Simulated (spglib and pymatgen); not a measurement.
# Na3Sb: one structure

Space group P6₃/mmc (No. 194); a = b = 5.321 Å, c = 9.470 Å, α = β = 90.00°, γ = 120.00°

```json
[
 {"atom": "Na", "site": "4f", "symmetry": "3m.", "x": "0.6667", "y": "0.3333", "z": "0.0828"},
 {"atom": "Na", "site": "2b", "symmetry": "-6m2", "x": "0.0000", "y": "0.0000", "z": "0.2500"},
 {"atom": "Sb", "site": "2c", "symmetry": "-6m2", "x": "0.3333", "y": "0.6667", "z": "0.2500"}
]
```

Which lines does a powder of this crystal give with Co Kα radiation (λ = 1.79026 Å)?

Simulated powder pattern, Co Kα, λ = 1.79026 Å (kinematic, ideal powder, no thermal factors, no anomalous dispersion; the 30 strongest lines at most, above 1 %, up to 2θ = 90°):

| 2θ (°) | I/Imax (%) | hkl |
|---|---|---|
| 21.79 | 48 | (0002) |
| 22.40 | 34 | (1 0 -1 0) |
| 24.95 | 100 | (1 0 -1 1) |
| 31.46 | 4.3 | (1 0 -1 2) |
| 39.32 | 84 | (1 1 -2 0) |
| 40.21 | 91 | (1 0 -1 3) |
| 44.43 | 7.8 | (0004) |
| 45.40 | 43 | (1 1 -2 2) |
| 45.73 | 5.3 | (2 0 -2 0) |
| 47.14 | 19 | (2 0 -2 1) |
| 57.50 | 32 | (2 0 -2 3) |
| 60.81 | 19 | (1 1 -2 4) |
| 61.46 | 8.6 | (1 0 -1 5) |
| 61.86 | 4.4 | (2 1 -3 0) |
| 63.01 | 16 | (2 1 -3 1) |
| 69.10 | 5.3 | (0006) |
| 71.29 | 14 | (3 0 -3 0) |
| 71.89 | 33 | (2 1 -3 3) |
| 73.67 | 2.7 | (1 0 -1 6) |
| 75.44 | 4.9 | (2 0 -2 5) |
| 75.57 | 9.9 | (3 0 -3 2) |
| 82.51 | 19 | (1 1 -2 6) |
| 84.59 | 9.1 | (2 2 -4 0) |
| 86.86 | 1.8 | (2 0 -2 6) |
| 87.19 | 3.7 | (1 0 -1 7) |
| 88.00 | 7.1 | (3 0 -3 4) |
| 88.57 | 6.9 | (2 1 -3 5) |
| 88.69 | 6.9 | (2 2 -4 2) |
| 88.92 | 1.7 | (3 1 -4 0) |
| 89.95 | 6.9 | (3 1 -4 1) |

Structure: Materials Project mp-7956, relaxed with DFT. (spglib and pymatgen; tolerance 0.01 Å.)
